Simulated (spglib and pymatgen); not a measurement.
```cif
data_F80K8Y24
_chemical_formula_sum 'K8 Y24 F80'
_space_group_name_H-M_alt 'Fm-3m'
_space_group_IT_number 225
_space_group_name_Hall '-F 4 2 3'
_cell_length_a 11.53051
_cell_length_b 11.53051
_cell_length_c 11.53051
_cell_angle_alpha 90.000
_cell_angle_beta 90.000
_cell_angle_gamma 90.000
loop_
_atom_site_label
_atom_site_type_symbol
_atom_site_symmetry_multiplicity
_atom_site_Wyckoff_symbol
_atom_site_fract_x
_atom_site_fract_y
_atom_site_fract_z
_atom_site_occupancy
K1 K 8 c 0.25000 0.25000 0.25000 1
Y1 Y 24 e 0.00000 0.00000 0.24008 1
F1 F 32 f 0.11216 0.11216 0.11216 1
F2 F 48 i 0.16591 0.16591 0.50000 1
```

**Question.** Treat the ions as point charges K +1, Y +3, F -1: what are the Madelung potentials and the lattice sum per formula unit?

**Answer.** Ewald energy -187.34 eV per KY3F10 (-18076 kJ/mol). Potentials: K (8c) -11.47 V, Y (24e) -27.99 V, F (32f) 12.04 V, F (48i) 10.52 V (zero of potential: the cell average). This is the point-charge term alone, without repulsion, polarisation or covalency.

Coordinates from mp-2943 of the Materials Project (computed, not measured). (spglib and pymatgen; tolerance 0.01 Å.)
